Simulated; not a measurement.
# How fast states decay through InBiS3, part 4 of 4

Wanted: the complex bands of InBiS3 across its gap.

PBE DFT, plane waves, PAW files (the session's first sound run).

So far, gap on path (eV): step 2 (band edges) 1.32; step 6 (band edges under strain, k-mesh 6×3×4, strain -0.04) 1.39; step 8 (band edges under strain, k-mesh 6×3×4, strain -0.02) 1.36; step 10 (band edges under strain, k-mesh 6×3×4, strain 0.02) 1.28; step 12 (band edges under strain, k-mesh 6×3×4, strain 0.04) 1.23.

### 16. The same cell, other settings: scf.algorithm = "density_mixing"

This step: PBE DFT, plane waves, PAW files; complex bands by layer matching along the plane's normal; changed: scf.algorithm = "density_mixing".

This run repeats an earlier one, its twin (the complex run, plane (100)), with one setting changed (scf.algorithm; files written aside). It is meant to test whether the numerical route changes the result or only the time. Where the input is shown as a difference, that is against the step before, not the twin.

Input file input.yaml:

```yaml
crystal:
  lattice:
    - [3.90412981, 0.0, 0.0]
    - [0.0, 9.9074664935, 0.0]
    - [0.0, -0.1607391334, 6.5916931799]
  atoms:
    - { symbol: In, position: [0.75, 0.9957738, 0.24460114] }
    - { symbol: In, position: [0.25, 0.0042262, 0.75539886] }
    - { symbol: Bi, position: [0.75, 0.34815013, 0.60210137] }
    - { symbol: Bi, position: [0.25, 0.65184987, 0.39789863] }
    - { symbol: S, position: [0.25, 0.50974274, 0.74918082] }
    - { symbol: S, position: [0.75, 0.49025726, 0.25081918] }
    - { symbol: S, position: [0.75, 0.85258874, 0.57403932] }
    - { symbol: S, position: [0.25, 0.14741126, 0.42596068] }
    - { symbol: S, position: [0.75, 0.14417113, 0.92025998] }
    - { symbol: S, position: [0.25, 0.85582887, 0.07974002] }
kpoints:
  mp_grid: { grid: [6, 3, 4] }
scf:
  occupations: { method: fixed }
  algorithm: density_mixing
hamiltonian:
  xc: pbe
output:
  eigenvalues: true
  transmission:
    leads: [[0, 0]]
    kpoints: [[0.0, 0.0], [0.0, 0.3516]]
    e_range: [-1.0, 2.32]
    de: 0.07
```

On the command line:

```console
$ dft run input.yaml --threads 2 --pin off --max-ram 4096MiB --backend cpu --events-out ev --progress --plain --runs-dir out
```

Numbers of over 12 decimals in the logs are rounded to 6 here.

The program printed:

```text
[...]
Crystal: 10 atoms, lattice volume = 254.967 Å³
Basis set: ecut = 420 eV, 4989 PW (Γ)
Bands: 56, of which v1, the nominal top of the filled ones, is band 46 counted from 1 (45 counted from 0)
Symmetry: 4 space group operations
[...]
k-points: 28 of 72
[...]
SCF iter   1: F=—  HF=-41405.658877 eV  |F-HF|=—  |Δ(HF+E_count)|=         —  Δρ=1.73e-3  dr2=2.18e-2  ethr=1.77e-3  ⟨swp⟩=5.0  Hψ=5453  notcnv=0  defer=214
[...]
SCF iter   7: F=-41405.651841 eV  HF=-41405.651841 eV  |F-HF|=2.04e-8  |Δ(HF+E_count)|=   4.52e-7  Δρ=3.07e-6  dr2=3.81e-8  ethr=1.09e-10  ⟨swp⟩=13.1  Hψ=6591  notcnv=0
SCF 1 converged in 7 iterations: F = -41405.651841 eV  dr2 = 3.81e-8
[...]
transmission: 11 of 22 steps passed
transmission: 22 of 22 steps passed
SCF converged after 7 iterations
Free energy (F): -41405.651841 eV
[...]
Internal energy: -41405.651841 eV  (E = F + TS)
E sigma→0 (E₀):  -41405.651841 eV
Fermi energy:    6.470540 eV
[...]
--- Band table (eV; the first three rows and the last of 28) ---
  k-point 0: bands = [... 42 lower, 5.7651, 5.8278, 5.9708, 5.9780, 7.9580, 8.6200, 8.9085, 9.5862, ... 6 higher]
  k-point 1: bands = [... 42 lower, 5.6597, 5.8143, 5.9516, 5.9760, 8.1781, 8.6005, 9.0336, 9.7278, ... 6 higher]
  k-point 2: bands = [... 42 lower, 5.6347, 6.0035, 6.0790, 6.0796, 8.2742, 8.8317, 8.8761, 9.4529, ... 6 higher]
  k-point 27: bands = [... 42 lower, 5.6438, 5.6438, 5.9134, 5.9134, 8.6170, 8.6170, 9.1991, 9.1991, ... 6 higher]
--- Transmission ---
  basis      : 341 plane waves across, 11 finite elements along
  points     : 2, as listed
[...]
crystal 0  : S6In2Bi2, at the sites [0, 0], period 6.5917 Å: whole cells are its period
[...]
channels       : 0.000000e0 a spin
[...]
slowest decay  : 0.2011 /Å at (0.0000, 0.3516)
```

Elapsed: 4.3 min, on 2 threads of Arm Neoverse N1, shared host; peak memory 1.4 GiB.

This step gave:

- free energy: -41405.6518 eV
- Fermi energy: 6.471 eV
- gap on the k-mesh: 1.342 eV
- level to which the leads are filled: 0.6711 eV from the Fermi level
- decay constant at the filling level, zone centre: 0.2238 Å⁻¹
- decay constant at the filling level, slowest listed point: 0.2011 Å⁻¹

K parallel (0, 0); values up to 1.5 1/Å, a degenerate pair printed once or twice; energies at which all values exceed this have no row. The Im kz of the slowest decaying states by energy, zero at the highest filled level on the SCF mesh:

| energy (eV) | decay 1 (Å⁻¹) | decay 2 (Å⁻¹) | decay 3 (Å⁻¹) | decay 4 (Å⁻¹) |
| --- | --- | --- | --- | --- |
| -1.00 | 0.190 | 0.268 | 0.388 | 0.520 |
| -0.86 | 0.0541 | 0.0662 | 0.115 | 0.273 |
| -0.65 | 0.0199 | 0.112 | 0.170 | 0.369 |
| -0.51 | 0.197 | 0.299 | 0.444 | 0.651 |
| -0.37 | 0.0503 | 0.0757 | 0.111 | 0.250 |
| -0.16 | 0.149 | 0.159 | 0.225 | 0.292 |
| -0.02 | 0.179 | 0.181 | 0.270 | 0.310 |
| 0.12 | 0.194 | 0.203 | 0.303 | 0.325 |
| 0.33 | 0.210 | 0.227 | 0.340 | 0.343 |
| 0.47 | 0.217 | 0.238 | 0.352 | 0.360 |
| 0.68 | 0.224 | 0.248 | 0.365 | 0.385 |
| 0.82 | 0.225 | 0.251 | 0.373 | 0.400 |
| 0.96 | 0.224 | 0.250 | 0.383 | 0.413 |
| 1.17 | 0.213 | 0.240 | 0.382 | 0.429 |
| 1.31 | 0.192 | 0.226 | 0.361 | 0.437 |
| 1.45 | 0.0920 | 0.193 | 0.205 | 0.316 |
| 1.66 | 0.148 | 0.175 | 0.289 | 0.390 |
| 1.80 | 0.0266 | 0.155 | 0.279 | 0.397 |
| 1.94 | 0.0529 | 0.127 | 0.270 | 0.408 |
| 2.15 | 0.257 | 0.423 | 0.443 | 0.487 |
| 2.29 | 0.0349 | 0.247 | 0.409 | 0.476 |

K parallel (0, 0.3516); values up to 1.5 1/Å, a degenerate pair printed once or twice; energies at which all values exceed this have no row. Table of Im kz of the slowest decaying states by energy, zero at the highest filled level on the SCF mesh:

| energy (eV) | decay 1 (Å⁻¹) | decay 2 (Å⁻¹) | decay 3 (Å⁻¹) | decay 4 (Å⁻¹) |
| --- | --- | --- | --- | --- |
| -1.00 | 0.0420 | 0.266 | 0.307 | 0.519 |
| -0.79 | 0.0551 | 0.117 | 0.243 | 0.395 |
| -0.51 | 0.0678 | 0.114 | 0.296 | 0.311 |
| -0.30 | 0.121 | 0.148 | 0.308 | 0.345 |
| -0.09 | 0.110 | 0.163 | 0.177 | 0.193 |
| -0.02 | 0.152 | 0.171 | 0.185 | 0.244 |
| 0.19 | 0.190 | 0.200 | 0.219 | 0.266 |
| 0.40 | 0.200 | 0.207 | 0.255 | 0.279 |
| 0.68 | 0.201 | 0.205 | 0.280 | 0.286 |
| 0.89 | 0.189 | 0.192 | 0.283 | 0.288 |
| 1.10 | 0.150 | 0.181 | 0.270 | 0.287 |
| 1.38 | 0.147 | 0.214 | 0.283 | 0.394 |
| 1.59 | 0.0764 | 0.0873 | 0.278 | 0.345 |
| 1.80 | 0.0325 | 0.272 | 0.290 | 0.472 |
| 2.08 | 0.230 | 0.258 | 0.314 | 0.461 |
| 2.29 | 0.244 | 0.260 | 0.329 | 0.450 |

K parallel (0, 0.3516). Re kz of states that move upwards against energy, zero at the highest filled level on the SCF mesh:

| energy (eV) | channel 1 (Å⁻¹) | channel 2 (Å⁻¹) | channel 3 (Å⁻¹) | channel 4 (Å⁻¹) |
| --- | --- | --- | --- | --- |
| -1.00 | -0.367 | -0.216 | -0.150 | -0.120 |
| -0.79 | -0.249 | -0.0437 | -0.00849 | 0.346 |
| -0.51 | -0.0781 | 0.214 | 0.259 | - |
| -0.30 | -0.00690 | 0.470 | - | - |
| -0.09 | - | - | - | - |
| -0.02 | - | - | - | - |
| 0.19 | - | - | - | - |
| 0.40 | - | - | - | - |
| 0.68 | - | - | - | - |
| 0.89 | - | - | - | - |
| 1.10 | - | - | - | - |
| 1.38 | 0.0946 | - | - | - |
| 1.59 | 0.225 | - | - | - |
| 1.80 | 0.249 | 0.332 | - | - |
| 2.08 | 0.106 | 0.434 | - | - |
| 2.29 | -0.415 | 0.162 | - | - |

The energy agrees with the twin's within 2e-6 eV and the result to the printed digits, after as many cycles: the change makes no difference here.

### 17. Results

```
band gap                                         : 1.32 eV
least decay constant at mid-gap, normal to (100) : 0.201 Å⁻¹
least decay constant at mid-gap, normal to (001) : 0.179 Å⁻¹
least decay constant on a mesh, normal to (100)  : 0.196 Å⁻¹
least decay constant, strain -0.04               : 0.207 Å⁻¹
least decay constant, strain -0.02               : 0.205 Å⁻¹
least decay constant, strain +0.02               : 0.193 Å⁻¹
least decay constant, strain +0.04               : 0.182 Å⁻¹
```

**Reading.** With PBE, the slowest decay at the wavevectors tried is κ = 0.179 Å⁻¹, normal to (001). Through such a film the transmission near mid-gap falls as exp(−2κd), a factor of ten every 6.4 Å. The directions tried decay at nearly the same rate. A free electron under a barrier of half the gap would need a mass of 0.18 mₑ to decay at this rate. A semilocal functional narrows gaps, while spin-orbit coupling, left out here, narrows them in compounds of heavy elements, so the error in κ can go either way.

[Logs are printed without paths, hosts, clocks, repeated set-up lines and the standing remarks that a program may print on its own settings, such as how far it seeks lower states.]

[Hosts, paths, dates, database ids (printed as entryN), source tags and the programs' standing remarks are cut or masked in the printed files.]
